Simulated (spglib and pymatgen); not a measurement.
Rb3ErF6: cubic, a = 9.4847 Å, b = 9.4847 Å, c = 9.4847 Å, α = 90.00°, β = 90.00°, γ = 90.00°.

**Question.** Compute d for (3 -2 3) and (1 -1 1) and their interplanar angle.

**Answer.** d(3 -2 3) = 2.022 Å, d(1 -1 1) = 5.476 Å, angle between normals 10.0°; both lie in the zone [1 0 -1].

**Question.** Compute d for (1 -2 2) and (-2 -1 3) and their interplanar angle.

**Answer.** d(1 -2 2) = 3.162 Å, d(-2 -1 3) = 2.535 Å, angle between normals 57.7°; both lie in the zone [-4 -7 -5].

**Question.** Compute d for (001) and (013) and their interplanar angle.

**Answer.** d(001) = 9.485 Å, d(013) = 2.999 Å, angle between normals 18.4°; both lie in the zone [-1 0 0].

The structure is the DFT-relaxed one (GGA, GGA+U or r2SCAN) of Materials Project entry mp-1206448. By spglib and pymatgen, symprec 0.01 Å.
